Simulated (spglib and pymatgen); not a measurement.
Space group C2/c (No. 15); a = 9.5208 Å, b = 6.1724 Å, c = 5.7234 Å, α = γ = 90.00°, β = 117.88°

```csv
atom,site,symmetry,x,y,z
Mg,8f,1,0.1646,0.0805,0.0771
Nb,4e,2,0.0000,0.4106,0.2500
N,4e,2,0.0000,0.0974,0.2500
N,8f,1,0.1579,0.4296,0.0747
```

**Question.** List all atoms of the conventional cell.

**Answer.** 24 atoms, in fractional coordinates:

```json
[
 {"atom": "Mg", "x": "0.1646", "y": "0.0805", "z": "0.0771"},
 {"atom": "Mg", "x": "0.1646", "y": "0.9195", "z": "0.5771"},
 {"atom": "Mg", "x": "0.3354", "y": "0.4195", "z": "0.9229"},
 {"atom": "Mg", "x": "0.3354", "y": "0.5805", "z": "0.4229"},
 {"atom": "Mg", "x": "0.6646", "y": "0.4195", "z": "0.5771"},
 {"atom": "Mg", "x": "0.6646", "y": "0.5805", "z": "0.0771"},
 {"atom": "Mg", "x": "0.8354", "y": "0.0805", "z": "0.4229"},
 {"atom": "Mg", "x": "0.8354", "y": "0.9195", "z": "0.9229"},
 {"atom": "Nb", "x": "0.0000", "y": "0.4106", "z": "0.2500"},
 {"atom": "Nb", "x": "0.0000", "y": "0.5894", "z": "0.7500"},
 {"atom": "Nb", "x": "0.5000", "y": "0.0894", "z": "0.7500"},
 {"atom": "Nb", "x": "0.5000", "y": "0.9106", "z": "0.2500"},
 {"atom": "N", "x": "0.0000", "y": "0.0974", "z": "0.2500"},
 {"atom": "N", "x": "0.0000", "y": "0.9026", "z": "0.7500"},
 {"atom": "N", "x": "0.5000", "y": "0.4026", "z": "0.7500"},
 {"atom": "N", "x": "0.5000", "y": "0.5974", "z": "0.2500"},
 {"atom": "N", "x": "0.1579", "y": "0.4296", "z": "0.0747"},
 {"atom": "N", "x": "0.1579", "y": "0.5704", "z": "0.5747"},
 {"atom": "N", "x": "0.3421", "y": "0.0704", "z": "0.9253"},
 {"atom": "N", "x": "0.3421", "y": "0.9296", "z": "0.4253"},
 {"atom": "N", "x": "0.6579", "y": "0.0704", "z": "0.5747"},
 {"atom": "N", "x": "0.6579", "y": "0.9296", "z": "0.0747"},
 {"atom": "N", "x": "0.8421", "y": "0.4296", "z": "0.4253"},
 {"atom": "N", "x": "0.8421", "y": "0.5704", "z": "0.9253"}
]
```

Coordinates from mp-1246788 of the Materials Project (computed, not measured). By spglib and pymatgen, symprec 0.01 Å.
